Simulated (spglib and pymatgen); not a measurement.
Sm2GaNi2 in Immm

Space group Immm (No. 71); a = 4.236 Å, b = 5.361 Å, c = 8.377 Å, α = β = γ = 90.00°

```json
[
 {"atom": "Sm", "site": "4i", "symmetry": "mm2", "x": "0.0000", "y": "0.0000", "z": "0.2988"},
 {"atom": "Ga", "site": "2b", "symmetry": "mmm", "x": "0.5000", "y": "0.0000", "z": "0.0000"},
 {"atom": "Ni", "site": "4g", "symmetry": "m2m", "x": "0.0000", "y": "0.2629", "z": "0.0000"}
]
```

Decompose the zone-centre vibrations into irreducible representations and say which are IR or Raman active.

Point group mmm, 5 atoms in the primitive cell, 15 modes. Γ = 2Ag + B1g + B2g + 2B3g + 3B1u + 3B2u + 3B3u. Acoustic: B1u + B2u + B3u. IR active: 2B1u + 2B2u + 2B3u. Raman active: 2Ag + B1g + B2g + 2B3g. Silent: none. (Labels as in phonopy's character tables, standard setting.)

The structure is the DFT-relaxed one (GGA, GGA+U or r2SCAN) of Materials Project entry mp-1206871. Worked out with spglib and pymatgen to 0.01 Å.
